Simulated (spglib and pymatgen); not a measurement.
```
CELL_PARAMETERS angstrom
     -1.97647     1.97647     6.88708
      1.97647    -1.97647     6.88708
      1.97647     1.97647    -6.88708
ATOMIC_POSITIONS crystal
  Sm 0.66627 0.66627 0.00000
  Sm 0.33373 0.33373 0.00000
  Bi 0.00000 0.00000 0.00000
  O  0.75000 0.25000 0.50000
  O  0.25000 0.75000 0.50000
```

**Question.** Give the reciprocal lattice vectors (with 2π) and the volume of the Brillouin zone.

**Answer.** rows in 1/Å:
```
0.0000  1.5895  0.4562
1.5895  0.0000  0.4562
1.5895  1.5895  0.0000
```

Zone volume 2.305 Å⁻³.

**Question.** How many irreducible k-points remain of a Γ-centred 8×8×8 mesh, with time reversal?

**Answer.** 59 of 512.

**Question.** Give a standard band path and its points in this reciprocal basis.

**Answer.** This is not unique; one that fits is the path of Hinuma et al. (seekpath, lattice type tI2): Γ–X, X–P, P–N, N–Γ, Γ–M, M–S, S_0–Γ, X–R, G–M.

| point | k1 | k2 | k3 |
|---|---|---|---|
| Γ | 0.0000 | 0.0000 | 0.0000 |
| X | 0.0000 | 0.0000 | 0.5000 |
| P | 0.2500 | 0.2500 | 0.2500 |
| N | 0.0000 | 0.5000 | 0.0000 |
| M | 0.5000 | 0.5000 | -0.5000 |
| S | 0.2706 | 0.7294 | -0.2706 |
| S_0 | -0.2706 | 0.2706 | 0.2706 |
| R | -0.0412 | 0.0412 | 0.5000 |
| G | 0.5000 | 0.5000 | -0.0412 |

The structure is the DFT-relaxed one (GGA, GGA+U or r2SCAN) of Materials Project entry mp-1068843. (spglib and pymatgen; tolerance 0.01 Å.)
